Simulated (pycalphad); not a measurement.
Source of the numbers: pycalphad with the COST 507 light-alloy database (1999); pressure 1 atm. No gas phase is included, though pure Al would boil below 2777 °C. The data set is of 1999 and partly superseded. Phase fractions are per mole of atoms. Kinetics are ignored, which matters at the lower temperatures.

Task: Give the equilibrium state of Ta-2.32Al (at.%) at 777 °C.

Result: 
```
T = 1050.00 K, P = 101325 Pa, N = 1 mol of atoms
G = -59870 J/mol, H = 18630 J/mol, S = 74.76 J/(mol K)  (SER reference)
chemical potentials (J/mol): Ta -58560, Al -115047
phase             fraction      x(Ta)      x(Al)
BCC_A2              0.9677     0.9849     0.0151
SIGMA               0.0323     0.7330     0.2670
```

Task: Give the equilibrium state of Ta-2.32Al (at.%) at 2777 °C.

Result: bcc, fraction 0.942, with 1.7 Al at.%; liquid, fraction 0.058, with 12.7 Al at.%.

Database names, with the compositions (at.%) that they take in these runs: SIGMA: Ta 73 Al 27. BCC_A2 is bcc.
